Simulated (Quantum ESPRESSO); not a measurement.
Worked example: self-consistent single point of Li3AlF6 (Fm-3m, 10 atoms in the cell) in Quantum ESPRESSO.

Computed with PBEsol, PSlibrary PAW (PBE) pseudopotentials (plane waves; Quantum ESPRESSO).

```
Li3AlF6
1.0
    0.00000     3.68443     3.68443
    3.68443     0.00000     3.68443
    3.68443     3.68443     0.00000
Li Al F
3 1 6
Direct
  0.25000   0.25000   0.25000
  0.75000   0.75000   0.75000
  0.50000   0.50000   0.50000
  0.00000   0.00000   0.00000
  0.24181   0.24181   0.75819
  0.75819   0.75819   0.24181
  0.75819   0.24181   0.24181
  0.24181   0.75819   0.75819
  0.24181   0.75819   0.24181
  0.75819   0.24181   0.75819
```

Reference input (self-consistent single point, DFT, PBEsol, plane waves, GBRV 1.5 ultrasoft (PBESOL) pseudopotentials): ecutwfc = 40 Ry; ecutrho = 200 Ry; occupations = fixed; potentials = {Li: li_pbesol_v1.4.uspp.F.UPF, Al: al_pbesol_v1.uspp.F.UPF, F: f_pbesol_v1.4.uspp.F.UPF}; K_POINTS = automatic 6 6 6 0 0 0; nbnd = 29; conv_thr = 1e-09 Ry; mixing_beta = 0.3. This run's input differs from it in these lines:

```diff
@@ -12,6 +12,7 @@
  ntyp = 3
- ecutwfc = 40
- ecutrho = 200
+ ecutwfc = 115
+ ecutrho = 690
  occupations = 'fixed'
  nbnd = 29
+ input_dft = 'pbesol'
 /
@@ -22,5 +23,5 @@
 ATOMIC_SPECIES
-Li     6.9400  li_pbesol_v1.4.uspp.F.UPF
-Al    26.9815  al_pbesol_v1.uspp.F.UPF
-F     18.9984  f_pbesol_v1.4.uspp.F.UPF
+Li     6.9400  Li.pbe-s-kjpaw_psl.1.0.0.UPF
+Al    26.9815  Al.pbe-n-kjpaw_psl.1.0.0.UPF
+F     18.9984  F.pbe-n-kjpaw_psl.1.0.0.UPF
 CELL_PARAMETERS angstrom
```

Output (repeated stretches shortened):

```
     Self-consistent Calculation

     iteration #  1     ecut=   115.00 Ry     beta= 0.30

     total energy              =    -437.21921456 Ry
     estimated scf accuracy    <       0.80658885 Ry

     iteration #  2     ecut=   115.00 Ry     beta= 0.30

     total energy              =    -437.31125647 Ry
     estimated scf accuracy    <       0.07422286 Ry

     iteration #  3     ecut=   115.00 Ry     beta= 0.30

     total energy              =    -437.31638073 Ry
     estimated scf accuracy    <       0.01915034 Ry

   [... 6 blocks of this kind left out ...]

     iteration # 10     ecut=   115.00 Ry     beta= 0.30

     total energy              =    -437.31771041 Ry
     estimated scf accuracy    <       0.00000005 Ry

     iteration # 11     ecut=   115.00 Ry     beta= 0.30
     End of self-consistent calculation

     highest occupied, lowest unoccupied level (ev):     0.9926    7.6782

!    total energy              =    -437.31771042 Ry
     estimated scf accuracy    <          3.5E-10 Ry

     convergence has been achieved in  11 iterations

     Forces acting on atoms (cartesian axes, Ry/au):

     atom    1 type  1   force =    -0.00000000    0.00000000    0.00000000
     atom    2 type  1   force =     0.00000000    0.00000000    0.00000000
     atom    3 type  1   force =     0.00000000    0.00000000    0.00000000
     atom    4 type  2   force =     0.00000000    0.00000000    0.00000000
     atom    5 type  3   force =     0.00000000    0.00000000    0.00705694
     atom    6 type  3   force =     0.00000000   -0.00000000   -0.00705694
   [... lines left out ...]

     Total force =     0.017286     Total SCF correction =     0.000016

          total   stress  (Ry/bohr**3)                   (kbar)     P=       20.44
   0.00013897   0.00000000   0.00000000           20.44        0.00        0.00
   0.00000000   0.00013897   0.00000000            0.00       20.44        0.00
   0.00000000   0.00000000   0.00013897            0.00        0.00       20.44

   JOB DONE.
```

The run converged in 11 iterations. Against the reference run the pressure goes from 1.54 to 2.04 GPa, the largest force goes from 0.159 to 0.181 eV/Å and the gap on the mesh hardly changes (6.679 to 6.686 eV).

The starting cell comes from a database of computed structures (which also holds hypothetical and non-ambient phases and stackings), without a prior relaxation at this level.

Cost on one core of a shared machine: roughly 3 min.
